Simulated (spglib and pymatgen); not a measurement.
# MgCdTe2 structure problem

A powder of MgCdTe2 is tetragonal.

Simulated powder pattern, Mo Kα, λ = 0.71073 Å (kinematic, ideal powder, no thermal factors, no anomalous dispersion; the 18 strongest lines at most, above 1 %, up to 2θ = 45°):

```json
[
 {"2θ (°)": "6.28", "I/Imax (%)": "6.7"},
 {"2θ (°)": "8.84", "I/Imax (%)": "7.8"},
 {"2θ (°)": "10.85", "I/Imax (%)": "100"},
 {"2θ (°)": "14.01", "I/Imax (%)": "6.3"},
 {"2θ (°)": "17.72", "I/Imax (%)": "27"},
 {"2θ (°)": "17.77", "I/Imax (%)": "53"},
 {"2θ (°)": "20.82", "I/Imax (%)": "37"},
 {"2θ (°)": "20.90", "I/Imax (%)": "18"},
 {"2θ (°)": "25.17", "I/Imax (%)": "9.9"},
 {"2θ (°)": "27.47", "I/Imax (%)": "8.2"},
 {"2θ (°)": "27.54", "I/Imax (%)": "16"},
 {"2θ (°)": "30.98", "I/Imax (%)": "21"},
 {"2θ (°)": "31.06", "I/Imax (%)": "10"},
 {"2θ (°)": "32.89", "I/Imax (%)": "9.3"},
 {"2θ (°)": "35.99", "I/Imax (%)": "6.2"},
 {"2θ (°)": "37.60", "I/Imax (%)": "5.9"},
 {"2θ (°)": "37.65", "I/Imax (%)": "5.8"},
 {"2θ (°)": "37.74", "I/Imax (%)": "5.7"}
]
```

Assign Miller indices and find the cell.

Centring P, a = 4.6136 Å, b = 4.6136 Å, c = 6.4905 Å, α = 90.00°, β = 90.00°, γ = 90.00°. Lines: 6.28° (001), 8.84° (100), 10.85° (101), 14.01° (111), 17.72° (200), 17.77° (112), 20.82° (211), 20.90° (103), 25.17° (220), 27.47° (301), 27.54° (213), 30.98° (312), 31.06° (204), 32.89° (321), 35.99° (224), 37.60° (411), 37.65° (323), 37.74° (215). The structure behind the pattern has space group P-4m2 (No. 115); the lines alone need not fix it.

Structure: Materials Project mp-1222011, relaxed with DFT. (spglib and pymatgen; tolerance 0.01 Å.)
